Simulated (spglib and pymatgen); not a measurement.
Input:

```cif
data_Ta3Te6
_chemical_formula_sum 'Ta3 Te6'
_space_group_name_H-M_alt 'P 1'
_space_group_IT_number 1
_cell_length_a 7.83741
_cell_length_b 7.83741
_cell_length_c 9.65186
_cell_angle_alpha 111.989
_cell_angle_beta 111.989
_cell_angle_gamma 27.207
loop_
_space_group_symop_operation_xyz
  'x, y, z'
loop_
_atom_site_label
_atom_site_type_symbol
_atom_site_fract_x
_atom_site_fract_y
_atom_site_fract_z
_atom_site_occupancy
Ta1 Ta 0.00000 0.00000 0.00000 1
Ta2 Ta 0.63953 0.63953 0.29094 1
Ta3 Ta 0.36047 0.36047 0.70906 1
Te1 Te 0.64522 0.64522 0.01776 1
Te2 Te 0.35478 0.35478 0.98224 1
Te3 Te 0.29310 0.29310 0.38148 1
Te4 Te 0.70690 0.70690 0.61852 1
Te5 Te 0.99154 0.99154 0.69681 1
Te6 Te 0.00846 0.00846 0.30319 1
```

Q: Reduce this cell to its standard setting and name the space group.

A: Monoclinic, point group 2/m, Pearson symbol mS18; the primitive cell holds 9 atoms. Sites, in one of the equivalent choices of origin:

Space group C2/m (No. 12); a = 15.235 Å, b = 3.687 Å, c = 9.652 Å, α = γ = 90.00°, β = 112.66°

```
atom  site  symmetry       x       y       z
----  ----  --------  ------  ------  ------
Ta      2a       2/m  0.0000  0.0000  0.0000
Ta      4i         m  0.1395  0.5000  0.2909
Te      4i         m  0.1452  0.5000  0.0178
Te      4i         m  0.2931  0.0000  0.3815
Te      4i         m  0.0085  0.0000  0.3032
```

The structure is the DFT-relaxed one (GGA, GGA+U or r2SCAN) of Materials Project entry mp-601823. Worked out with spglib and pymatgen to 0.01 Å.
